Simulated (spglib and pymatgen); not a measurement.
Simulated powder pattern, Cu Kα1, λ = 1.54056 Å (kinematic, ideal powder, no thermal factors, no anomalous dispersion; the 14 strongest lines at most, above 1 %, up to 2θ = 90°):

| 2θ (°) | I/Imax (%) |
|---|---|
| 28.32 | 21 |
| 30.06 | 34 |
| 32.81 | 12 |
| 34.35 | 23 |
| 36.22 | 100 |
| 45.10 | 31 |
| 46.60 | 15 |
| 52.60 | 10 |
| 57.47 | 26 |
| 58.58 | 15 |
| 67.25 | 10 |
| 69.70 | 8.3 |
| 70.85 | 8.8 |
| 83.83 | 9.4 |

Task: Which structure gives this pattern?
(A) YTiGe, I4/mmm (No. 139), a = b = 4.0383 Å, c = 15.4223 Å, α = β = γ = 90.00°
(B) TmTiGe, P4/nmm, origin choice 1 (No. 129), a = b = 4.0029 Å, c = 7.5942 Å, α = β = γ = 90.00°
(C) SmTiGe, I4/mmm (No. 139), a = b = 4.0769 Å, c = 15.6819 Å, α = β = γ = 90.00°
(D) LaTiGe3, P6₃/mmc (No. 194), a = b = 6.2978 Å, c = 5.9398 Å, α = β = 90.00°, γ = 120.00°

Result: D, LaTiGe3, P6₃/mmc (No. 194), a = b = 6.2978 Å, c = 5.9398 Å, α = β = 90.00°, γ = 120.00°

Other candidates: TmTiGe, DFT-relaxed, Materials Project mp-15293; YTiGe, DFT-relaxed, Materials Project mp-10455; SmTiGe, DFT-relaxed, Materials Project mp-10454.

Coordinates from mp-20085 of the Materials Project (computed, not measured). (spglib and pymatgen; tolerance 0.01 Å.)
